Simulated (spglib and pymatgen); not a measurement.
# V₂O₃ in C2/c

Space group C2/c (No. 15); a = 8.740 Å, b = 4.930 Å, c = 5.524 Å, α = γ = 90.00°, β = 122.33°

| atom | site | symmetry | x | y | z |
|---|---|---|---|---|---|
| V | 8f | 1 | 0.0946 | 0.2511 | 0.0422 |
| O | 4e | 2 | 0.0000 | 0.0620 | 0.2500 |
| O | 8f | 1 | 0.3424 | 0.0923 | 0.2438 |

**Question.** How many optical modes are there at Γ, of which symmetry, and which show in IR and Raman spectra?

**Answer.** Point group 2/m, 10 atoms in the primitive cell, 30 modes. Γ = 7Ag + 8Bg + 7Au + 8Bu. Acoustic: Au + 2Bu. IR active: 6Au + 6Bu. Raman active: 7Ag + 8Bg. Silent: none. (Labels as in phonopy's character tables, standard setting.)

Structure: Materials Project mp-18937, relaxed with DFT. Analysis: spglib and pymatgen, 0.01 Å.
